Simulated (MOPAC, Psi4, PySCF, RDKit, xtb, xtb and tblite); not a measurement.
Two geometries of SMILES O=CCCO, relaxed at GFN2-xTB with one dihedral held; other torsions can differ between them too.

Structure A

```
11

O      1.9520    -0.5020     1.4147
C      1.3222     0.0675     0.5668
C      0.3509    -0.5936    -0.3645
C     -1.0310    -0.5547     0.3261
O     -1.1149    -1.4512     1.3958
H      1.3737     1.1689     0.4614
H      0.6259    -1.6366    -0.5258
H      0.2991    -0.0612    -1.3124
H     -1.2465     0.4744     0.6548
H     -1.8042    -0.8618    -0.3818
H     -0.3464    -1.3398     1.9704
```

Structure B

```
11

O     -2.0868    -0.5185     1.2770
C     -1.3566     0.0596     0.5202
C     -0.3142    -0.5859    -0.3435
C     -0.2669    -2.1103    -0.1627
O     -1.4814    -2.7268    -0.4909
H     -1.4074     1.1603     0.4070
H     -0.5526    -0.3398    -1.3825
H      0.6560    -0.1401    -0.1156
H      0.0175    -2.3385     0.8744
H      0.4830    -2.5388    -0.8322
H     -2.1456    -2.4165     0.1395
```

Task: Which is lower in energy at the level DF-MP2 (frozen core)/cc-pVTZ // GFN2-xTB run with Psi4, and by how much?

Result: B is lower, by 2.84 kcal/mol (dihedral O1–C2–C3–C4: 90° in A, 0° in B).

E(B) − E(A) in kcal/mol at the other levels, on the same two geometries: GFN2-xTB (xtb and tblite) -1.65; MMFF94 // GFN2-xTB (RDKit) -3.43; B3LYP/def2-TZVP // GFN2-xTB (Psi4) -2.78; B3LYP-D3(BJ)/def2-TZVP // GFN2-xTB (Psi4) -2.78; PBE/def2-TZVP // GFN2-xTB (Psi4) -2.54; PBE-D3(BJ)/def2-TZVP // GFN2-xTB (Psi4) -2.53; HF/cc-pVTZ // GFN2-xTB (Psi4) -3.21; UFF // GFN2-xTB (RDKit) 2.29; AM1, restricted, heats of formation // GFN2-xTB (MOPAC) -1.77; PM6, restricted, heats of formation // GFN2-xTB (MOPAC) -1.82; GFN1-xTB // GFN2-xTB (xtb) -2.04; restricted B3LYP/6-31G*, spherical d // GFN2-xTB (PySCF) -3.47; restricted LDA (SVWN5)/6-31G*, spherical d // GFN2-xTB (PySCF) -4.08; restricted B3LYP/LANL2DZ // GFN2-xTB (PySCF) -3.39; restricted M06-2X/6-31G*, spherical d // GFN2-xTB (PySCF) -3.84.
